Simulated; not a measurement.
Input and output of a self-consistent single point for a (001) slab of Cu (cut from a parent of space group no. 225; 6 atoms in the cell) (unnamed code).

Level of theory: PBE, PAW files (plane waves; the unnamed code).

```xyz
6
Lattice="2.5585 0.0000 0.0000 -2.5585 2.5585 0.0000 0.0000 0.0000 20.9436" Properties=species:S:1:pos:R:3 pbc="T T T"
Cu     0.0000     0.0000     7.7887
Cu    -1.2792     1.2792     6.0000
Cu     0.0000     0.0000    11.3662
Cu    -1.2792     1.2792     9.5775
Cu     0.0000     0.0000    14.9436
Cu    -1.2792     1.2792    13.1549
```

Reference input (self-consistent single point, DFT, PBE, plane waves, PAW files): kpoints.mp_grid.grid = 12 12 1; hamiltonian.xc = pbe; hamiltonian.pseudopotentials = {kind: paw} (the program's default PAW files); scf.occupations.method = fermi_dirac; scf.occupations.width = 0.01 Ry. This run's input differs from it in these lines:

Input for the unnamed code:
```diff
@@ -12,2 +12,4 @@
     - { symbol: Cu, position: [0.000000, 0.500000, 0.628111] }
+basis:
+  ecutrho_ratio: 2
 kpoints:
```

The program printed (abridged):

```
SCF iter   1: F=—  HF=-39755.145190 eV  |F-HF|=—  |Δ(HF+E_count)|=         —  Δρ=1.83e-1  dr2=2.77e1  ethr=3.10e-3  ⟨swp⟩=6.8  Hψ=7810  notcnv=0  defer=40
all-band conjugate gradients solve this SCF's bands
preconditioner: auto → LDOS
SCF iter   2: F=—  HF=-39787.846264 eV  |F-HF|=—  |Δ(HF+E_count)|=    3.27e1  Δρ=3.81e-1  dr2=1.15e2  ethr=3.10e-3  ⟨swp⟩=4.0  Hψ=6486  notcnv=0  defer=95  recentre
   [... lines left out ...]
SCF iter   8: F=—  HF=-39750.170435 eV  |F-HF|=—  |Δ(HF+E_count)|=   1.92e-6  Δρ=1.42e-4  dr2=2.77e-5  ethr=1.29e-7  ⟨swp⟩=2.3  Hψ=2728  notcnv=0  defer=112
SCF iter   9: F=—  HF=-39750.170461 eV  |F-HF|=—  |Δ(HF+E_count)|=   2.67e-5  Δρ=1.05e-4  dr2=1.06e-5  ethr=2.43e-8  ⟨swp⟩=2.0  Hψ=2794  notcnv=0  defer=112
SCF iter  10: F=—  HF=-39750.170460 eV  |F-HF|=—  |Δ(HF+E_count)|=   1.55e-6  Δρ=3.29e-5  dr2=8.62e-7  ethr=9.27e-9  ⟨swp⟩=2.0  Hψ=2724  notcnv=0  defer=112
SCF iter  11: F=-39750.170460 eV  HF=-39750.170460 eV  |F-HF|=3.39e-8  |Δ(HF+E_count)|=   2.18e-8  Δρ=7.91e-6  dr2=5.76e-8  ethr=8.77e-11  ⟨swp⟩=11.4  Hψ=10243  notcnv=0
SCF 1 converged in 11 iterations: F = -39750.170460 eV  dr2 = 5.76e-8
Free energy (F): -39750.170460 eV
Internal energy: -39750.052053 eV  (E = F + TS)
E sigma→0 (E₀):  -39750.111256 eV
Entropy (-TS):   -0.118407 eV (-19.734 meV/atom)
Fermi energy:    6.303029 eV
--- Forces (eV/Å), atoms counted from 1 ---
  atom   1  Cu     0.00000000     0.00000000    -0.28389652
  atom   2  Cu    -0.00000000     0.00000000     0.03036027
  atom   3  Cu     0.00000000     0.00000000     0.00215029
  atom   4  Cu     0.00000000     0.00000000    -0.00215029
  atom   5  Cu    -0.00000000    -0.00000000    -0.03036027
  atom   6  Cu     0.00000000    -0.00000000     0.28389652
--- Stress (GPa, compression-positive) ---
        0.951456       0.000000       0.000000
        0.000000       0.951456       0.000000
        0.000000       0.000000       2.392235
  P = ⅓ Tr σ = 1.4317 GPa (14.317 kbar)
  The stress holds the Pulay correction, which leaves out the density cutoff's part. Without it, at fixed plane waves, as pw.x and ABINIT print it …
settings of this run that can trade accuracy for cost: basis.ecutrho_ratio < 4. Do not mix this run's numbers with those of runs without the same settings …
```

The run converged in 11 iterations. Against the reference run the free energy goes down by 39.4 meV/atom and the largest force goes from 0.232 to 0.284 eV/Å. The full log also holds: “WARN basis.ecutrho_ratio = 2 (ecutrho = 840 eV) is below the records' recommended cutoff”.

The starting cell comes from a database of computed structures (which also holds hypothetical and non-ambient phases and stackings), without a prior relaxation at this level. The slab is cut from that crystal, and its faces are unrelaxed. Its lattice was rescaled in the plane by a random factor within 2.5 % of one. Spin polarisation is off. The cutoff lies below the one recommended for these files.

Cost on one core of a shared machine: roughly 30 s.
